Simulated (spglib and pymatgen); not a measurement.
Space group Fm-3m (No. 225); a = 8.443 Å, b = 8.443 Å, c = 8.443 Å, α = 90.00°, β = 90.00°, γ = 90.00°

```csv
atom,site,symmetry,x,y,z
Rb,8c,-43m,0.2500,0.2500,0.2500
Ge,4a,m-3m,0.0000,0.0000,0.0000
F,24e,4m.m,0.0000,0.0000,0.2146
```

With the formal charges Rb +1, Ge +4, F -1, give the electrostatic site potentials and the Ewald energy per formula unit.

Ewald energy -127.50 eV per Rb2GeF6 (-12302 kJ/mol). Potentials: Rb (8c) -9.08 V, Ge (4a) -38.55 V, F (24e) 13.77 V (zero of potential: the cell average). This is the point-charge term alone, without repulsion, polarisation or covalency.

The structure is the DFT-relaxed one (GGA, GGA+U or r2SCAN) of Materials Project entry mp-8812. By spglib and pymatgen, symprec 0.01 Å.
